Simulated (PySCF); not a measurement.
Gas-phase reaction: SnBr₂ + H₂ ⇌ SnH₂ + Br₂

Energies from PySCF, thermal terms from the rigid-rotor harmonic-oscillator model, ideal gas at 1 bar. † marks an energy on the PBE0/def2-TZVP geometry and frequencies; other levels use their own. MP2 freezes the core. All species are closed-shell singlets. Sn: scalar-relativistic def2 core potential, no spin-orbit coupling. Br: all electrons, no relativistic terms. SnH₂: computed as isolated molecules; such fragments, hydroxides, amides, oligomers or adducts are transient or little studied in the gas. MP2 isn't extrapolated to the basis-set limit.

PBE/def2-TZVP† gives ΔH°(298 K) = 388 kJ.

### Question
What do MP2/def2-SVP†, LDA/def2-TZVP†, PBE0/def2-TZVP give?

### Answer
MP2/def2-SVP†: 408 kJ; LDA/def2-TZVP†: 388 kJ; PBE0/def2-TZVP: 390 kJ. For scale, ΔH°(298 K) is 388 kJ at this level, 386 kJ at ωB97M-V/def2-TZVP†, and runs from 339 to 416 kJ over the 18 levels computed.
